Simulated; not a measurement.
Bond stretch in PH, triplet.

Methods: UCCSD(T) = CCSD(T) on UHF/cc-pVDZ, frozen core; UKS-B3LYP = unrestricted B3LYP/cc-pVDZ; NEVPT2 = SC NEVPT2 on CASSCF(6,5)/cc-pVDZ, frozen core; UKS-PBE = unrestricted PBE/cc-pVDZ run with an electronic-structure code; NEVPT4(SD) = FIC NEVPT4(SD) on CASSCF(6,5)/cc-pVDZ, frozen core run with an electronic-structure code; MRCISD+Q = FIC MRCISD+Q on CASSCF(6,5)/cc-pVDZ, frozen core; UCCSDT(Q) = CCSDT(Q) on UHF/cc-pVDZ, frozen core; FCI = full CI/cc-pVDZ, frozen core.

Cost and accuracy over the 23 points of the scan, with FCI as yardstick. Costs are rough ratios of core time on shared cores, each with its mean field (Kohn-Sham runs search longer for lower solutions than correlated ones do); the miss is the largest error against full CI of the curve after the mean shift, in kcal/mol.

Task: Which of them comes closest to FCI within 3 times the cost of the cheapest?

Result: MRCISD+Q, 0.6 kcal/mol off at most.

```
level       relative cost  largest error
----------  -------------  -------------
UCCSD(T)                1            1.4
UKS-B3LYP               1            6.7
NEVPT2                  1            2.1
UKS-PBE                 1            5.6
NEVPT4(SD)              2            0.9
MRCISD+Q                2            0.6
UCCSDT(Q)               5            0.0
```

Costs within a factor of two of each other count as equal.

The unrestricted determinant behind UCCSD(T), UCCSDT(Q) is spin-contaminated at 1.91 to 5.60 Å (<S²> up to 3.0, against 2.00 for a pure triplet). The unrestricted determinant behind UKS-B3LYP, UKS-PBE is spin-contaminated at 2.37 to 5.60 Å (<S²> up to 3.0, against 2.00 for a pure triplet).
